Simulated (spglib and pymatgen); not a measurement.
Simulated powder pattern, Co Kα, λ = 1.79026 Å (kinematic, ideal powder, no thermal factors, no anomalous dispersion; the 14 strongest lines at most, above 1 %, up to 2θ = 90°):

| 2θ (°) | I/Imax (%) |
|---|---|
| 17.04 | 15 |
| 19.62 | 34 |
| 19.66 | 35 |
| 19.70 | 36 |
| 34.34 | 30 |
| 34.41 | 100 |
| 34.45 | 15 |
| 34.48 | 57 |
| 49.40 | 32 |
| 49.50 | 20 |
| 49.51 | 20 |
| 57.83 | 16 |
| 61.68 | 19 |
| 61.77 | 18 |

**Question.** Which structure gives this pattern?
A. Na2NbF6, P4₂/mnm (No. 136), a = b = 4.9887 Å, c = 10.2595 Å, α = β = γ = 90.00°
B. NdTeF, P4/nmm, origin choice 1 (No. 129), a = b = 4.2125 Å, c = 7.6609 Å, α = β = γ = 90.00°
C. NaNdF4, P1 (No. 1), a = 6.0652 Å, b = 7.0810 Å, c = 7.0898 Å, α = 63.01°, β = γ = 64.77°
D. NaZnF3, Pnma (No. 62), a = 5.5833 Å, b = 7.7017 Å, c = 5.3505 Å, α = β = γ = 90.00°

**Answer.** C, NaNdF4, P1 (No. 1), a = 6.0652 Å, b = 7.0810 Å, c = 7.0898 Å, α = 63.01°, β = γ = 64.77°

Other candidates: NaZnF3, DFT-relaxed, Materials Project mp-3795; Na2NbF6, DFT-relaxed, Materials Project mp-9753; NdTeF, DFT-relaxed, Materials Project mp-12621.

Coordinates from mp-1220999 of the Materials Project (computed, not measured). (spglib and pymatgen; tolerance 0.01 Å.)
